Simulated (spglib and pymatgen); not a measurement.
## GdPd3 in Pm-3m

Space group Pm-3m (No. 221); a = 4.1197 Å, b = 4.1197 Å, c = 4.1197 Å, α = 90.00°, β = 90.00°, γ = 90.00°

| atom | site | symmetry | x | y | z |
|---|---|---|---|---|---|
| Gd | 1a | m-3m | 0.0000 | 0.0000 | 0.0000 |
| Pd | 3c | 4/mm.m | 0.0000 | 0.5000 | 0.5000 |

Question: List all atoms of the conventional cell.

Answer: 4 atoms, in fractional coordinates:

```csv
atom,x,y,z
Gd,0.0000,0.0000,0.0000
Pd,0.0000,0.5000,0.5000
Pd,0.5000,0.0000,0.5000
Pd,0.5000,0.5000,0.0000
```

Structure: Materials Project mp-21427, relaxed with DFT. Analysis: spglib and pymatgen, 0.01 Å.
